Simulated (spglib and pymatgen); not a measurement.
```
CELL_PARAMETERS angstrom
      0.00000     4.41410     4.41410
      4.41410     0.00000     4.41410
      4.41410     4.41410     0.00000
ATOMIC_POSITIONS crystal
  Cs 0.75000 0.75000 0.75000
  Cs 0.25000 0.25000 0.25000
  Si 0.00000 0.00000 0.00000
  F  0.80699 0.19301 0.80699
  F  0.19301 0.80699 0.19301
  F  0.80699 0.19301 0.19301
  F  0.19301 0.80699 0.80699
  F  0.80699 0.80699 0.19301
  F  0.19301 0.19301 0.80699
```

Q: Compute the reciprocal basis b1, b2, b3 (a_i·b_j = 2π δ_ij).

A: rows in 1/Å:
```
-0.7117   0.7117   0.7117
 0.7117  -0.7117   0.7117
 0.7117   0.7117  -0.7117
```

Zone volume 1.442 Å⁻³.

Q: How many irreducible k-points remain of a Γ-centred 7×7×7 mesh, with time reversal?

A: 20 of 343.

Q: Give a standard band path and its points in this reciprocal basis.

A: Several could match; the one computed here: the path of Hinuma et al. (seekpath, lattice type cF2): Γ–X, X–U, K–Γ, Γ–L, L–W, W–X.

| point | k1 | k2 | k3 |
|---|---|---|---|
| Γ | 0.0000 | 0.0000 | 0.0000 |
| X | 0.5000 | 0.0000 | 0.5000 |
| U | 0.6250 | 0.2500 | 0.6250 |
| K | 0.3750 | 0.3750 | 0.7500 |
| L | 0.5000 | 0.5000 | 0.5000 |
| W | 0.5000 | 0.2500 | 0.7500 |

The structure is the DFT-relaxed one (GGA, GGA+U or r2SCAN) of Materials Project entry mp-4047. (spglib and pymatgen; tolerance 0.01 Å.)
